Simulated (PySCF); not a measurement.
Gas-phase reaction: 2 H2O + Ga2O = GaH + Ga(OH)3

Energies from PySCF, thermal terms from the rigid-rotor harmonic-oscillator model, ideal gas at 1 bar. † marks an energy on the PBE0/def2-TZVP geometry and frequencies; other levels use their own. All species are closed-shell singlets. Ga: all electrons, no relativistic terms. GaH, Ga(OH)3: computed as isolated molecules; such fragments, hydroxides, amides, oligomers or adducts are transient or little studied in the gas.

PBE0/def2-TZVP gives ΔH°(298 K) = 41 kJ.

**Question.** What do HF/def2-TZVP†, ωB97M-V/def2-TZVP†, r2SCAN/def2-TZVP† give?

**Answer.** HF/def2-TZVP†: 26 kJ; ωB97M-V/def2-TZVP†: 44 kJ; r2SCAN/def2-TZVP†: 31 kJ. For scale, ΔH°(298 K) is 41 kJ at this level, 44 kJ at ωB97M-V/def2-TZVP†, and runs from 21 to 78 kJ over the 19 levels computed († marks an energy on the PBE0/def2-TZVP geometry).
